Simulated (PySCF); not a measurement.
A structure optimised at B3LYP-D3(BJ)/def2-SVP, used in a PySCF frequency run:

```xyz
10

N     -1.3724    -1.1690    -0.7190
Si    -0.1819    -0.0797    -0.1750
Cl     0.0291     1.6483    -1.3288
Cl    -0.7218     0.4945     1.7335
C      1.5405    -0.8488    -0.2038
F      1.5772    -2.0116     0.5464
H     -2.3412    -1.0645    -0.4358
H     -1.2780    -1.6654    -1.5993
H      1.8318    -1.0739    -1.2473
H      2.2787    -0.1278     0.1904
```

Task: Write its SMILES and formula.

Result: N[Si](Cl)(Cl)CF, CH4Cl2FNSi

Task: What are its rotational constants (standard atomic weights)?

Result: 1.8495, 1.4299, 1.1159 GHz
